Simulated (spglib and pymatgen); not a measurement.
GdB₂Rh₃: a form to analyse

A powder of GdB2Rh3 is hexagonal.

Simulated powder pattern, Cu Kα1, λ = 1.54056 Å (kinematic, ideal powder, no thermal factors, no anomalous dispersion; the 18 strongest lines at most, above 1 %, up to 2θ = 90°):

| 2θ (°) | I/Imax (%) |
|---|---|
| 18.97 | 3.4 |
| 28.39 | 7.7 |
| 33.16 | 2.9 |
| 34.37 | 81 |
| 38.48 | 100 |
| 44.20 | 47 |
| 48.50 | 13 |
| 58.74 | 10 |
| 60.02 | 32 |
| 66.98 | 13 |
| 69.60 | 18 |
| 72.44 | 30 |
| 76.81 | 2.3 |
| 79.98 | 14 |
| 82.45 | 11 |
| 89.36 | 2.1 |

Question: Assign Miller indices and find the cell.

Answer: Centring P, a = b = 5.3985 Å, c = 3.1411 Å, α = β = 90.00°, γ = 120.00°. Lines: 18.97° (1 0 -1 0), 28.39° (0001), 33.16° (1 1 -2 0), 34.37° (1 0 -1 1), 38.48° (2 0 -2 0), 44.20° (1 1 -2 1), 48.50° (2 0 -2 1), 58.74° (0002), 60.02° (2 1 -3 1), 66.98° (3 0 -3 1), 69.60° (2 2 -4 0), 72.44° (2 0 -2 2), 76.81° (2 2 -4 1), 79.98° (3 1 -4 1), 82.45° (4 0 -4 0), 89.36° (4 0 -4 1). The structure behind the pattern has space group P6/mmm (No. 191); the lines alone need not fix it.

Structure: Materials Project mp-22117, relaxed with DFT. Analysis: spglib and pymatgen, 0.01 Å.
